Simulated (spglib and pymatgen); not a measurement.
**DyMg₂Cu₉ structure problem**

```cif
data_Cu18Dy2Mg4
_chemical_formula_sum 'Dy2 Mg4 Cu18'
_space_group_name_H-M_alt 'P63/mmc'
_space_group_IT_number 194
_space_group_name_Hall '-P 6c 2c'
_cell_length_a 4.94693
_cell_length_b 4.94693
_cell_length_c 16.05982
_cell_angle_alpha 90.000
_cell_angle_beta 90.000
_cell_angle_gamma 120.000
loop_
_atom_site_label
_atom_site_type_symbol
_atom_site_symmetry_multiplicity
_atom_site_Wyckoff_symbol
_atom_site_fract_x
_atom_site_fract_y
_atom_site_fract_z
_atom_site_occupancy
Dy1 Dy 2 d 0.66667 0.33333 0.25000 1
Mg1 Mg 4 f 0.66667 0.33333 0.03222 1
Cu1 Cu 12 k 0.16788 0.33576 0.12338 1
Cu2 Cu 2 b 0.00000 0.00000 0.25000 1
Cu3 Cu 2 a 0.00000 0.00000 0.00000 1
Cu4 Cu 2 c 0.33333 0.66667 0.25000 1
```

List the strongest reflections for Co Kα radiation (λ = 1.79026 Å).

Simulated powder pattern, Co Kα, λ = 1.79026 Å (kinematic, ideal powder, no thermal factors, no anomalous dispersion; the 30 strongest lines at most, above 1 %, up to 2θ = 90°):

```json
[
 {"2θ (°)": "12.80", "d (Å)": "8.030", "I/Imax (%)": "46", "hkl": "(0002)"},
 {"2θ (°)": "24.12", "d (Å)": "4.284", "I/Imax (%)": "4.9", "hkl": "(1 0 -1 0)"},
 {"2θ (°)": "27.40", "d (Å)": "3.780", "I/Imax (%)": "15", "hkl": "(1 0 -1 2)"},
 {"2θ (°)": "31.04", "d (Å)": "3.345", "I/Imax (%)": "26", "hkl": "(1 0 -1 3)"},
 {"2θ (°)": "35.58", "d (Å)": "2.930", "I/Imax (%)": "3.2", "hkl": "(1 0 -1 4)"},
 {"2θ (°)": "39.07", "d (Å)": "2.677", "I/Imax (%)": "6.6", "hkl": "(0006)"},
 {"2θ (°)": "40.77", "d (Å)": "2.570", "I/Imax (%)": "25", "hkl": "(1 0 -1 5)"},
 {"2θ (°)": "42.43", "d (Å)": "2.473", "I/Imax (%)": "22", "hkl": "(1 1 -2 0)"},
 {"2θ (°)": "44.50", "d (Å)": "2.364", "I/Imax (%)": "17", "hkl": "(1 1 -2 2)"},
 {"2θ (°)": "46.45", "d (Å)": "2.270", "I/Imax (%)": "4.5", "hkl": "(1 0 -1 6)"},
 {"2θ (°)": "49.40", "d (Å)": "2.142", "I/Imax (%)": "7.9", "hkl": "(2 0 -2 0)"},
 {"2θ (°)": "49.87", "d (Å)": "2.123", "I/Imax (%)": "41", "hkl": "(2 0 -2 1)"},
 {"2θ (°)": "50.31", "d (Å)": "2.106", "I/Imax (%)": "100", "hkl": "(1 1 -2 4)"},
 {"2θ (°)": "51.25", "d (Å)": "2.070", "I/Imax (%)": "2.5", "hkl": "(2 0 -2 2)"},
 {"2θ (°)": "52.96", "d (Å)": "2.007", "I/Imax (%)": "29", "hkl": "(0008)"},
 {"2θ (°)": "53.50", "d (Å)": "1.989", "I/Imax (%)": "12", "hkl": "(2 0 -2 3)"},
 {"2θ (°)": "56.54", "d (Å)": "1.890", "I/Imax (%)": "10", "hkl": "(2 0 -2 4)"},
 {"2θ (°)": "59.04", "d (Å)": "1.817", "I/Imax (%)": "9.0", "hkl": "(1 1 -2 6)"},
 {"2θ (°)": "60.30", "d (Å)": "1.782", "I/Imax (%)": "2.7", "hkl": "(2 0 -2 5)"},
 {"2θ (°)": "68.66", "d (Å)": "1.587", "I/Imax (%)": "2.4", "hkl": "(2 1 -3 2)"},
 {"2θ (°)": "69.74", "d (Å)": "1.566", "I/Imax (%)": "12", "hkl": "(2 0 -2 7)"},
 {"2θ (°)": "70.10", "d (Å)": "1.559", "I/Imax (%)": "6.8", "hkl": "(1 1 -2 8)"},
 {"2θ (°)": "70.55", "d (Å)": "1.550", "I/Imax (%)": "5.0", "hkl": "(2 1 -3 3)"},
 {"2θ (°)": "75.34", "d (Å)": "1.465", "I/Imax (%)": "3.4", "hkl": "(2 0 -2 8)"},
 {"2θ (°)": "76.50", "d (Å)": "1.446", "I/Imax (%)": "7.8", "hkl": "(2 1 -3 5)"},
 {"2θ (°)": "77.63", "d (Å)": "1.428", "I/Imax (%)": "3.8", "hkl": "(3 0 -3 0)"},
 {"2θ (°)": "79.09", "d (Å)": "1.406", "I/Imax (%)": "3.3", "hkl": "(3 0 -3 2)"},
 {"2θ (°)": "81.52", "d (Å)": "1.371", "I/Imax (%)": "10", "hkl": "(2 0 -2 9)"},
 {"2θ (°)": "83.30", "d (Å)": "1.347", "I/Imax (%)": "5.8", "hkl": "(1 1 -2 10)"},
 {"2θ (°)": "83.41", "d (Å)": "1.345", "I/Imax (%)": "23", "hkl": "(3 0 -3 4)"}
]
```

The structure is the DFT-relaxed one (GGA, GGA+U or r2SCAN) of Materials Project entry mp-13225. Worked out with spglib and pymatgen to 0.01 Å.
